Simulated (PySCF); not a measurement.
Gas-phase reaction: 4 GaNH2 + 3 C3H8 ⇌ 3 Ga(CH3)2NH2 + GaH(CH3)2 + HCN

Computed with PySCF and rigid-rotor harmonic-oscillator thermochemistry at 1 bar. † marks an energy on the PBE0/def2-TZVP geometry and frequencies. MP2 freezes the core. All species are closed-shell singlets. B3LYP is the form with VWN-RPA correlation. Ga: all electrons, no relativistic terms. GaNH2, Ga(CH3)2NH2, GaH(CH3)2: computed as isolated molecules; such fragments, hydroxides, amides, oligomers or adducts are transient or little studied in the gas. MP2 isn't extrapolated to the basis-set limit.

| level | ΔH°(298 K), kJ |
|---|---|
| B3LYP/def2-TZVP† | 20 |
| MP2/def2-TZVPP† | -177 |
| PBE/def2-TZVP† | ? |
| PBE0/def2-SVP† | ? |
| LDA/def2-TZVP† | -63 |

**Question.** What belongs in the gaps?

**Answer.** 
- PBE/def2-TZVP†, ΔH°(298 K), kJ: -18
- PBE0/def2-SVP†, ΔH°(298 K), kJ: -16
